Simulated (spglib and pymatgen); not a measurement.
A powder of OsW2 is tetragonal.

Simulated powder pattern, Co Kα, λ = 1.79026 Å (kinematic, ideal powder, no thermal factors, no anomalous dispersion; the 18 strongest lines at most, above 1 %, up to 2θ = 90°):

```csv
2θ (°),I/Imax (%)
41.92,21
44.67,85
46.04,38
47.46,31
48.77,68
49.67,100
50.93,50
52.54,10
54.96,14
75.44,7.8
80.42,20
81.34,7.8
82.22,26
82.39,12
83.20,13
84.28,19
85.03,9.6
87.96,14
```

Problem. What lattice and cell parameters give these lines?

Solution. Centring P, a = b = 9.713 Å, c = 5.005 Å, α = β = γ = 90.00°. Lines: 41.92° (002), 44.67° (410), 46.04° (330), 47.46° (202), 48.77° (212), 49.67° (411), 50.93° (331), 52.54° (222), 54.96° (312), 75.44° (522), 80.42° (532), 81.34° (550)+(710), 82.22° (413), 82.39° (602), 83.20° (333), 84.28° (720), 85.03° (551)+(711), 87.96° (721). The structure behind the pattern has space group P4₂/mnm (No. 136); the lines alone need not fix it.

Structure: Materials Project mp-1192771, relaxed with DFT. (spglib and pymatgen; tolerance 0.01 Å.)
